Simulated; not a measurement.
**What ZrSnO3 (model cell, started as cubic perovskite with Zr in the octahedra) distorts into**

Which phase does ZrSnO3 (model cell, started as cubic perovskite with Zr in the octahedra) fall into along its unstable mode, and how much energy does it gain?

Main program and level: unnamed code; DFT PBEsol, scalar-relativistic, plane waves, PAW; PAW set soft_1.

The structure was built from a prototype and need not be the compound's stable phase.

## (1) Starting point

It takes space group Pm-3m (No. 221, cubic). Conventional cell: a = 4.129 Å, b = 4.129 Å, c = 4.129 Å, α = 90.00°, β = 90.00°, γ = 90.00°. Nearest to Sn lie 12 O at 2.92 Å. Zr has 6 O at 2.06 Å nearest. O has 2 Zr at 2.06 Å nearest. Farther neighbours and most contacts between anions are not listed.

## (2) Phonons on a q mesh

The cell comes from relaxations at this level that are not shown. Stability and thermal properties need the whole zone. Linear response on a 4×4×4 q mesh gives force constants as far as a supercell of that size would, and the tensors from the zone-centre run are typed in so that the long-range dipole term is interpolated apart.

The input, input.yaml:

```yaml
crystal:
  lattice:
    - [4.1285276815, 0.0, 0.0]
    - [0.0, 4.1285276815, 0.0]
    - [0.0, 0.0, 4.1285276815]
  atoms:
    - { symbol: Sn, position: [0.0, 0.0, 0.0] }
    - { symbol: Zr, position: [0.5, 0.5, 0.5] }
    - { symbol: O, position: [0.5, 0.5, 0.0] }
    - { symbol: O, position: [0.5, 0.0, 0.5] }
    - { symbol: O, position: [0.0, 0.5, 0.5] }
kpoints:
  mp_grid: { grid: [12, 12, 12] }
hamiltonian:
  xc: pbesol
  pseudopotentials: { kind: paw, paw: { folder: soft_1 }, xc_functional: pbe }
scf:
  occupations: { method: fixed }
output:
  eigenvalues: true
phonons:
  method: dfpt
  qmesh: [4, 4, 4]
  temperatures: { t_max: 1000, t_step: 50 }
  qpath:
    path:
      - [[0.0, 0.0, 0.0], [0.0, 0.5, 0.0], [0.5, 0.5, 0.0], [0.0, 0.0, 0.0], [0.5, 0.5, 0.5], [0.0, 0.5, 0.0]]
      - [[0.5, 0.5, 0.5], [0.5, 0.5, 0.0]]
    npoints: 10
  non_analytic_term:
    high_frequency_dielectric_tensor: [[7.8429, 0.0, 0.0], [0.0, 7.8429, 0.0], [0.0, 0.0, 7.8429]]
    born_effective_charges:
      - { species: Sn, tensor: [[4.2912, 0.0, 0.0], [0.0, 4.2912, 0.0], [0.0, 0.0, 4.2912]] }
      - { species: Zr, tensor: [[5.8971, 0.0, 0.0], [0.0, 5.8971, 0.0], [0.0, 0.0, 5.8971]] }
      - { species: O, tensor: [[-2.6589, 0.0, 0.0], [0.0, -2.6589, 0.0], [0.0, 0.0, -4.8706]] }
      - { species: O, tensor: [[-2.6589, 0.0, 0.0], [0.0, -4.8706, 0.0], [0.0, 0.0, -2.6589]] }
      - { species: O, tensor: [[-4.8706, 0.0, 0.0], [0.0, -2.6589, 0.0], [0.0, 0.0, -2.6589]] }
    source: "zone-centre run at this cell"
```

Launch:

```console
dft run input.yaml --threads 8 --pin off --max-ram 16384MiB --backend cpu --events-out ev --progress --plain --runs-dir out
```

Numbers of over 12 decimals in the logs are rounded to 6 here.

The program printed:

```text
Engine: dft, x86_64-unknown-linux-gnu
Pseudopotentials: kind: paw
Pseudopotential: Sn, paw, valence charge 14, recommended cutoff 420 eV (normal), soft_1/Sn.paw
Pseudopotential: Zr, paw, valence charge 12, recommended cutoff 420 eV (normal), soft_1/Zr.paw
Pseudopotential: O, paw, valence charge 6, recommended cutoff 420 eV (normal), soft_1/O.paw
Functional definition: PBEsol
  exchange = pbesol_x
  correlation = pbesol_c
Crystal: 5 atoms, lattice volume = 70.370 Å³
Basis set: ecut = 420 eV, 1357 PW (Γ), exchange–correlation on 60×60×60 points (8 copies of the dense FFT grid, shifted against one another)
Bands: 27, of which v1, the nominal top of the filled ones, is band 22 counted from 1 (21 counted from 0)
Symmetry: 48 space group operations
k-points: 84 of 1728
Non-local potential: Sn, projectors of the file, l = 0: 2, l = 1: 2, l = 2: 2, l = 3: 1
Non-local potential: Zr, projectors of the file, l = 0: 3, l = 1: 2, l = 2: 2, l = 3: 1
Non-local potential: O, projectors of the file, l = 0: 2, l = 1: 2, l = 2: 1
PAW form: soft (Blöchl's): semilocal exchange-correlation on the pseudo side does not see the compensation charge
PAW frozen core: Sn, regenerated for the run's functional, and the local potential with it (the file was generated under x = pbe(κ = 0.804, μ = 0.219515), c = pbe(β = 0.066725))
PAW frozen core: Zr, regenerated for the run's functional, and the local potential with it (the file was generated under x = pbe(κ = 0.804, μ = 0.219515), c = pbe(β = 0.066725))
PAW frozen core: O, regenerated for the run's functional, and the local potential with it (the file was generated under x = pbe(κ = 0.804, μ = 0.219515), c = pbe(β = 0.066725))
PAW one-centre angular grid: Sn, 590 points (default); XC on 64 Gauss nodes
PAW one-centre angular grid: Zr, 590 points (default); XC on 64 Gauss nodes
PAW one-centre angular grid: O, 110 points (default); XC on 64 Gauss nodes
Initial density: superposition of atomic densities (chi_scale 0.1, normalization cell, long waves kept (reshape's long-wave potential 0.00 eV rms))
Initial wavefunctions: pseudopotential atomic-orbital guess
Functional: x = pbesol(κ = 0.804, μ = 0.123457), c = pbesol(β = 0.046)
SCF iter   1: F=—  HF=-11765.845437 eV  |F-HF|=—  |Δ(HF+E_count)|=         —  Δρ=5.08e-2  dr2=2.26e0  ethr=3.10e-3  ⟨swp⟩=4.5  Hψ=8994  notcnv=0  defer=168
preconditioner: auto → Resta (q_TF=auto, 2.523 Å⁻¹)  ε∞=3.9  [insulator: Δε(μ)=2.170 eV  Ē_g=16.780 eV  n_scr=18 (ndim 8)  ℏωp=28.7 eV  f_vac=0.000  ε∞_Penn≈3.9]
SCF iter   2: F=—  HF=-11765.373174 eV  |F-HF|=—  |Δ(HF+E_count)|=   4.72e-1  Δρ=2.78e-2  dr2=6.46e-1  ethr=3.10e-3  ⟨swp⟩=2.0  Hψ=3191  notcnv=0  defer=180
SCF iter   3: F=—  HF=-11765.206016 eV  |F-HF|=—  |Δ(HF+E_count)|=   1.67e-1  Δρ=6.51e-3  dr2=1.84e-2  ethr=1.47e-3  ⟨swp⟩=2.7  Hψ=3692  notcnv=0  defer=219
SCF iter   4: F=—  HF=-11765.205363 eV  |F-HF|=—  |Δ(HF+E_count)|=   6.53e-4  Δρ=3.93e-3  dr2=9.99e-3  ethr=4.18e-5  ⟨swp⟩=2.0  Hψ=4120  notcnv=0  defer=241
SCF iter   5: F=—  HF=-11765.203501 eV  |F-HF|=—  |Δ(HF+E_count)|=   1.86e-3  Δρ=6.32e-4  dr2=1.76e-4  ethr=2.27e-5  ⟨swp⟩=2.0  Hψ=3409  notcnv=0  defer=242
SCF iter   6: F=—  HF=-11765.203682 eV  |F-HF|=—  |Δ(HF+E_count)|=   1.81e-4  Δρ=1.10e-4  dr2=8.37e-6  ethr=4.01e-7  ⟨swp⟩=2.1  Hψ=3376  notcnv=0  defer=218
SCF iter   7: F=—  HF=-11765.203687 eV  |F-HF|=—  |Δ(HF+E_count)|=   5.68e-6  Δρ=2.07e-5  dr2=2.86e-7  ethr=1.90e-8  ⟨swp⟩=2.0  Hψ=3652  notcnv=0  defer=97
SCF iter   8: F=—  HF=-11765.203690 eV  |F-HF|=—  |Δ(HF+E_count)|=   2.22e-6  Δρ=2.64e-6  dr2=4.46e-9  ethr=6.49e-10  ⟨swp⟩=2.4  Hψ=4024  notcnv=0  defer=88
SCF iter   9: F=—  HF=-11765.203690 eV  |F-HF|=—  |Δ(HF+E_count)|=  7.71e-10  Δρ=6.17e-7  dr2=2.13e-10  ethr=1.01e-11  ⟨swp⟩=2.0  Hψ=3997  notcnv=0  defer=88
SCF iter  10: F=-11765.203690 eV  HF=-11765.203690 eV  |F-HF|=5.46e-12  |Δ(HF+E_count)|=  1.46e-11  Δρ=1.14e-7  dr2=7.86e-12  ethr=1.00e-12  ⟨swp⟩=10.8  Hψ=14859  notcnv=0
SCF 1 converged in 10 iterations: F = -11765.203690 eV  dr2 = 7.86e-12
  greatest PAW one-centre occupation: 0.997 electrons in one spin orbital (limit 2), on the Zr atom at site 1 (counted from 0), in its partial waves of l = 0
NSCF: frozen V_eff on 84 k-points
NSCF: frozen V_eff on 343 k-points
DFPT response loops at q = (0, 0, 0) (fractional): preconditioner auto → Resta (q_TF=auto, 2.523 Å⁻¹)  ε∞=6.0 (no band partly filled); β = 1.00, the filter's whole step (`scf.mixing.beta` (0.50) is not read by the response loops at its default; to damp them type it under 1.00, their step now; it binds the ground state too); Broyden in place of MSR1
NSCF: frozen V_eff on 1176 k-points
DFPT response loops at q = (0, 0, 0.25) (fractional): mixed as the last ones told, above
NSCF: frozen V_eff on 686 k-points
DFPT response loops at q = (0, 0, -0.5) (fractional): mixed as the last ones told, above
NSCF: frozen V_eff on 2016 k-points
DFPT response loops at q = (0, 0.25, 0.25) (fractional): mixed as the last ones told, above
NSCF: frozen V_eff on 1176 k-points
DFPT response loops at q = (0, 0.25, -0.5) (fractional): mixed as the last ones told, above
NSCF: frozen V_eff on 686 k-points
DFPT response loops at q = (0, -0.5, -0.5) (fractional): mixed as the last ones told, above
NSCF: frozen V_eff on 3456 k-points
DFPT response loops at q = (0.25, 0.25, 0.25) (fractional): mixed as the last ones told, above
NSCF: frozen V_eff on 2016 k-points
DFPT response loops at q = (0.25, 0.25, -0.5) (fractional): mixed as the last ones told, above
NSCF: frozen V_eff on 1176 k-points
DFPT response loops at q = (0.25, -0.5, -0.5) (fractional): mixed as the last ones told, above
NSCF: frozen V_eff on 686 k-points
DFPT response loops at q = (-0.5, -0.5, -0.5) (fractional): mixed as the last ones told, above
SCF converged after 10 iterations
Free energy (F): -11765.203690 eV
Harris-Foulkes:  -11765.203690 eV  (|F-HF|=5.46e-12)
Internal energy: -11765.203690 eV  (E = F + TS)
E sigma→0 (E₀):  -11765.203690 eV
Fermi energy:    9.527916 eV
--- Per-component energies (eV) ---
  E_band       = -187.450768
  E_kinetic    = 986.046128
  E_local      = -2478.308520  (includes V_loc(G=0)·N_el)
  E_nonlocal   = 378.222236
  E_hartree    = 1002.648769
  E_xc         = -491.616283
  E_vxc        = -536.098346  (∫ρ·V_xc dr)
  E_paw        = -7672.441815  (= ΣΔE_a)
  E_vpaw       = -542.612445  (= ΣTr[D̂ρ^β])
  E_aug_tail   = 0.002638  (compensation charges beyond the density's cutoff)
  E_ewald      = -3490.313266
  E_core_change = 0.556424  (= ΣΔE_core)
  E_smearing   = -0.000000  (= −TS)
  E_closure    = 0.000000  (closes the sum)
  Σ components = -11765.203690   (vs F -11765.203690, Δ=0.00e0)
--- Band table (eV; the first three rows and the last of 84) ---
  k-point 0: bands = [... 18 lower, 8.0800, 8.7293, 8.7293, 8.7293, 12.8077, 12.8077, 12.8077, 15.1267, ... 1 higher]
  k-point 1: bands = [... 18 lower, 8.0546, 8.5259, 8.7140, 8.7140, 12.8148, 12.9556, 12.9556, 14.7548, ... 1 higher]
  k-point 2: bands = [... 18 lower, 7.9863, 8.1615, 8.6893, 8.6893, 12.8343, 13.3323, 13.3323, 13.9791, ... 1 higher]
  k-point 83: bands = [... 18 lower, 5.5719, 9.0883, 9.0883, 9.0883, 14.4481, 14.4481, 14.4481, 16.4792, ... 1 higher]
--- Phonons (Γ-DFPT): 4 representative perturbations + reference (Σ response iterations 12) ---
  ASR residual: 1.347e-4 → 0.000e0 eV/Å²; symmetrization residual: 4.586e-6 eV/Å²
  ASR residual per site (eV/Å²): 1.35e-4 8.92e-5 8.92e-5 8.92e-5 8.92e-5
  Γ frequencies (cm⁻¹): -187.57 -187.57 -187.57 -55.60 -55.60 -55.60 0.00 0.00 0.00 151.70 151.70 151.70 563.30 563.30 563.30
--- Phonons (arbitrary-q DFPT): 10 irreducible q on the 4×4×4 mesh ---
  q = [0.0000, 0.0000, 0.0000] (star 1, of the zone-centre solve; hermiticity 5.54e-7, symmetrization 3.41e-12): -187.57 -187.57 -187.57 -55.60 -55.60 -55.60 0.00 0.00 0.00 151.70 151.70 151.70 563.30 563.30 563.30
  q = [0.0000, 0.0000, 0.2500] (star 6, 9 solved perturbations in 4536 linear systems a pass and spin channel, the states on 588 of 1728 k-point pairs; hermiticity 2.93e-7, symmetrization 1.30e-12): -154.61 -154.61 -37.96 -37.96 40.25 89.17 100.60 100.60 153.13 153.13 158.56 333.59 561.29 561.29 729.48
  q = [0.0000, 0.0000, -0.5000] (star 3, 9 solved perturbations in 2646 linear systems a pass and spin channel, the states on 343 of 1728 k-point pairs; hermiticity 2.80e-7, symmetrization 6.83e-13): -105.98 -105.98 -70.68 -70.68 71.67 112.54 121.69 121.69 177.99 177.99 199.53 366.95 558.69 558.69 759.22
  q = [0.0000, 0.2500, 0.2500] (star 12, 9 solved perturbations in 7686 linear systems a pass and spin channel, the states on 1008 of 1728 k-point pairs; hermiticity 3.27e-7, symmetrization 1.44e-12): -177.84 -120.28 -111.26 -62.68 86.07 106.07 124.97 130.51 152.05 209.49 241.07 333.23 558.90 598.04 761.66
  q = [0.0000, 0.2500, -0.5000] (star 12, 15 solved perturbations on 588 of 1728 k-point pairs; hermiticity 3.07e-7, symmetrization 9.38e-15): -163.20 -120.46 -113.70 -83.31 96.57 119.81 136.74 145.80 180.33 243.48 272.09 353.86 556.15 603.82 787.21
  q = [0.0000, -0.5000, -0.5000] (star 3, 9 solved perturbations in 2646 linear systems a pass and spin channel, the states on 343 of 1728 k-point pairs; hermiticity 3.67e-7, symmetrization 2.59e-14): -204.21 -152.07 -152.07 -53.60 110.10 137.74 137.74 181.61 181.61 309.09 309.09 336.71 553.27 618.33 813.81
  q = [0.2500, 0.2500, 0.2500] (star 8, 4 solved perturbations in 4536 linear systems a pass and spin channel, the states on 1728 of 1728 k-point pairs; hermiticity 2.62e-7, symmetrization 4.81e-13): -158.75 -158.75 -137.90 -66.16 -66.16 -33.48 200.17 200.17 209.80 240.05 240.05 324.84 593.93 593.93 788.59
  q = [0.2500, 0.2500, -0.5000] (star 12, 9 solved perturbations in 7686 linear systems a pass and spin channel, the states on 1008 of 1728 k-point pairs; hermiticity 2.29e-7, symmetrization 9.45e-14): -160.36 -154.65 -123.33 -105.76 -99.60 6.75 199.88 219.55 248.20 252.85 269.86 337.57 589.85 604.49 809.62
  q = [0.2500, -0.5000, -0.5000] (star 6, 9 solved perturbations in 4536 linear systems a pass and spin channel, the states on 588 of 1728 k-point pairs; hermiticity 3.69e-7, symmetrization 3.23e-13): -204.09 -162.88 -162.88 -87.85 -87.85 -76.60 219.23 246.09 246.09 303.39 303.39 311.11 591.68 613.39 830.04
  q = [-0.5000, -0.5000, -0.5000] (star 1, 4 solved perturbations in 931 linear systems a pass and spin channel, the states on 343 of 1728 k-point pairs; hermiticity 2.43e-7, symmetrization 3.15e-12): -204.11 -204.11 -204.11 -108.98 -108.98 -108.98 279.20 279.20 279.20 293.09 293.09 293.09 608.40 608.40 844.63
  sum rule: each row above includes the acoustic sum rule's correction from the zone centre's row sums; it moved no ω² by more than (1.23 cm⁻¹)²
  mesh force constants: q→R imaginary residual 1.45e-18; ASR residual 1.347e-4 → 0.000e0 eV/Å²; symmetrization residual 1.776e-14 eV/Å²
  interpolated dispersion: 63 rows × 15 modes
  density of states and harmonic sums: on the 16×16×16 q-mesh, interpolated from the force constants of a 4×4×4 supercell (with the dipole–dipole term of supplied tensors)
  largest difference from the sums on the solved wave vectors: F 2.43e-2 eV, S 3.50e-5 and C_V 1.46e-5 eV/K
  zero-point energy: 0.211030 eV/cell   skipped modes (ω ≤ 0): 773, of them read as no rigid motion or as one in doubt: 770 (4.609e0 modes/cell left out, lowest -204.21 cm⁻¹)   left out of the sums: 3.07e-1 of the cell's modes: C_V's classical limit lies that fraction below 3 k_B per atom; for a crystal, a wire or a layer, F and S can be off by more, and a phonons.interpolated_qmesh denser along its periods is the remedy for the sampling
```

It took 8.4 min on 8 threads of Intel Xeon 6975P-C (Granite Rapids), shared host; peak memory 7.1 GiB.

Numbers from this step:

```yaml
gap_on_the_k_mesh: 1.690 eV
volume_per_atom: 14.07 Å³
sum_rule_residual_before_enforcement: 1.35e-4 eV/Å²
lowest_frequency_on_the_path: -204.2 cm⁻¹
point_group: m-3m
highest_frequency_on_the_path_or_at_a_solved_wavevector: 844.6 cm⁻¹
highest_optical_mode_at_the_zone_centre_no_lo_to_term: 563.3 cm⁻¹
lowest_optical_zone_centre_mode: -187.6 cm⁻¹
lowest_mode_on_the_q_mesh_acoustic_modes_at_gamma_apart: -204.2 cm⁻¹
```

Frequencies (cm⁻¹) solved at each irreducible wavevector; negative means imaginary. Frequencies by wavevector, by row:

```tsv
q in reciprocal lattice units	star	mode 1	mode 2	mode 3	mode 4	mode 13	mode 14	mode 15
0 0 0	1	-187.6	-187.6	-187.6	-55.6	563.3	563.3	563.3
0 0 0.25	6	-154.6	-154.6	-38	-38	561.3	561.3	729.5
0 0 -0.5	3	-106	-106	-70.7	-70.7	558.7	558.7	759.2
0 0.25 0.25	12	-177.8	-120.3	-111.3	-62.7	558.9	598	761.7
0 0.25 -0.5	12	-163.2	-120.5	-113.7	-83.3	556.1	603.8	787.2
0 -0.5 -0.5	3	-204.2	-152.1	-152.1	-53.6	553.3	618.3	813.8
0.25 0.25 0.25	8	-158.8	-158.8	-137.9	-66.2	593.9	593.9	788.6
0.25 0.25 -0.5	12	-160.4	-154.7	-123.3	-105.8	589.9	604.5	809.6
0.25 -0.5 -0.5	6	-204.1	-162.9	-162.9	-87.8	591.7	613.4	830
-0.5 -0.5 -0.5	1	-204.1	-204.1	-204.1	-109	608.4	608.4	844.6
```

Interpolated from a 4×4×4 q mesh, with the LO-TO term (at Γ the limit along the path; where Γ stands inside the path, tables give the limit on arrival). Phonon branches along the path, in cm⁻¹:

```tsv
point	branch 1	branch 2	branch 3	branch 4	branch 12	branch 13	branch 14	branch 15
Γ	-188	-188	-56	-56	303	563	563	683
halfway	-155	-155	-38	-38	334	561	561	730
X	-106	-106	-71	-71	367	559	559	759
halfway	-163	-120	-114	-83	354	556	604	787
M	-204	-152	-152	-54	337	553	618	814
halfway	-178	-120	-111	-63	333	559	598	762
Γ	-188	-188	-56	-56	303	563	563	683
halfway	-159	-159	-138	-66	325	594	594	789
R	-204	-204	-204	-109	293	608	608	845
halfway	-160	-155	-123	-106	338	590	604	810
X	-106	-106	-71	-71	367	559	559	759
jump to R	-204	-204	-204	-109	293	608	608	845
halfway	-204	-163	-163	-88	311	592	613	830
M	-204	-152	-152	-54	337	553	618	814
```

Symmetry leaves 10 wavevectors to solve. The lowest mode among them, the acoustic zeros apart, lies at q = (0, -0.5, -0.5) and is imaginary, 204.2i cm⁻¹, so the energy falls along it.

## (3) The mode frozen in, largest atomic shift 0 Å

The mode followed lies at q = (0, -0.5, -0.5) with frequency 204.2i cm⁻¹, the softest among the wavevectors solved. At small amplitude the distorted cell has space group no. 127 by a symmetry search on the positions. The undistorted cell that holds it gives the zero of energy on the same k mesh.

System of this step: ZrSnO3 (model cell, started as cubic perovskite with Zr in the octahedra). The structure is cubic, space group Pm-3m (No. 221). Conventional cell: a = 4.129 Å, b = 4.129 Å, c = 4.129 Å, α = 90.00°, β = 90.00°, γ = 90.00°. Nearest to Sn lie 12 O at 2.92 Å. Nearest to Zr lie 6 O at 2.06 Å. Nearest to O lie 2 Zr at 2.06 Å. Nearest to O lie 2 Zr at 2.06 Å. Farther neighbours and most contacts between anions are not listed.

The input, input.yaml:

```yaml
crystal:
  lattice:
    - [-4.1285276815, 0.0, 0.0]
    - [0.0, -4.1285276815, -4.1285276815]
    - [0.0, -4.1285276815, 4.1285276815]
  atoms:
    - { symbol: Sn, position: [0.0, 0.5, 0.5] }
    - { symbol: Sn, position: [0.0, 0.0, 0.0] }
    - { symbol: Zr, position: [0.5, 0.0, 0.5] }
    - { symbol: Zr, position: [0.5, 0.5, 0.0] }
    - { symbol: O, position: [0.5, 0.25, 0.25] }
    - { symbol: O, position: [0.5, 0.75, 0.75] }
    - { symbol: O, position: [0.5, 0.25, 0.75] }
    - { symbol: O, position: [0.5, 0.75, 0.25] }
    - { symbol: O, position: [0.0, 0.0, 0.5] }
    - { symbol: O, position: [0.0, 0.5, 0.0] }
kpoints:
  mp_grid: { grid: [8, 6, 6] }
hamiltonian:
  xc: pbesol
  pseudopotentials: { kind: paw, paw: { folder: soft_1 }, xc_functional: pbe }
scf:
  occupations: { method: gaussian, width: 0.02 }
output:
  forces: true
  stress: true
  eigenvalues: true
```

The program printed:

```text
[...]
Crystal: 10 atoms, lattice volume = 140.739 Å³
Basis set: ecut = 420 eV, 2729 PW (Γ), exchange–correlation on 60×80×80 points (8 copies of the dense FFT grid, shifted against one another)
Bands: 54, of which v1, the nominal top of the filled ones, is band 44 counted from 1 (43 counted from 0)
Symmetry: 32 space group operations
[...]
k-points: 50 of 288
[...]
k-point 0: bands = [... 40 lower, 8.7293, 8.7293, 8.7294, 9.0891, 12.8078, 12.8078, 12.8078, 13.0072, ... 5 higher]
  k-point 1: bands = [... 40 lower, 8.4648, 8.5658, 8.6954, 8.9804, 12.9411, 12.9845, 13.0590, 13.0877, ... 5 higher]
  k-point 2: bands = [... 40 lower, 8.4654, 8.6138, 8.7148, 8.7464, 12.6707, 13.2819, 13.4135, 13.4407, ... 5 higher]
  k-point 49: bands = [... 40 lower, 8.3750, 8.3750, 9.0891, 9.0891, 13.0072, 13.0073, 13.3049, 13.3049, ... 5 higher]
[key lines of the parts left out:]
SCF converged after 8 iterations
Free energy (F): -23530.407314 eV
Fermi energy:    10.373133 eV
P = ⅓ Tr σ = -0.0095 GPa (-0.095 kbar)
```

The job ended after 1.6 s (8 threads; peak memory 0.85 GiB; 11 s of CPU time).

Numbers from this step:

| Property | Result |
| --- | --- |
| pressure | -0.009471 GPa |
| energy from the undistorted cell | 0 meV/atom |

At this level the gap is 1.69 eV on the k-mesh of the self-consistent run, which can miss the band edges.

(Part 1 of 3 ends here.)

[Logs are printed without paths, hosts, clocks, repeated set-up lines and the standing remarks that a program may print on its own settings, such as how far it seeks lower states.]

[Hosts, paths, dates, database ids (printed as entryN), source tags and the programs' standing remarks are cut or masked in the printed files.]
